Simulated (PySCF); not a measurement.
Gas-phase reaction: GeCl₃ + GeO₂ ⇌ 2 GeO + 3 Cl

Computed with PySCF and rigid-rotor harmonic-oscillator thermochemistry at 1 bar. † marks an energy on the PBE0/def2-TZVP geometry and frequencies; other levels use their own. CCSD(T) freezes the core. 6-31G* has spherical d functions here. Open shells (unrestricted): GeCl₃ (multiplicity 2), Cl (multiplicity 2, electronic degeneracy 6); the rest are closed-shell singlets. Spin-orbit splitting is ignored; it lowers the true energy and changes the entropy of Cl. B3LYP is the form with VWN-RPA correlation. Ge: all electrons, no relativistic terms. GeCl₃, GeO₂: computed as isolated molecules; such fragments, hydroxides, amides, oligomers or adducts are transient or little studied in the gas. CCSD(T) isn't extrapolated to the basis-set limit. The harmonic model lacks anharmonicity and excited electronic states, which grow with temperature; levels with a mode under 35 cm⁻¹ are left out. Warning, large T1 diagnostic: GeO, GeO₂ (CCSD(T)/def2-SVP†).

ΔH° and ΔS° at 298 K: B3LYP/6-31G* 553 kJ, 367 J/K; B3LYP/def2-TZVP† 595 kJ, 372 J/K; CCSD(T)/def2-SVP† 521 kJ, 372 J/K; PBE/def2-SVP 676 kJ, 366 J/K; PBE0/def2-QZVP† 670 kJ, 372 J/K; PBE0/def2-SVP† 652 kJ, 372 J/K.

Question: With the heat capacities included, give log10 K (1 bar) at 600, 1000, 1600, 1800, 2000 K from B3LYP/6-31G*, B3LYP/def2-TZVP†, CCSD(T)/def2-SVP†, PBE/def2-SVP, PBE0/def2-QZVP†, PBE0/def2-SVP†.

Answer: 
```tsv
T (K)	B3LYP/6-31G*	B3LYP/def2-TZVP†	CCSD(T)/def2-SVP†	PBE/def2-SVP	PBE0/def2-QZVP†	PBE0/def2-SVP†
600	-29.0	-32.4	-25.9	-39.7	-39.0	-37.4
1000	-9.9	-11.8	-7.9	-16.3	-15.7	-14.7
1600	0.8	-0.2	2.2	-3.2	-2.7	-2.1
1800	2.8	1.9	4.1	-0.7	-0.3	0.3
2000	4.4	3.6	5.5	1.2	1.6	2.1
```
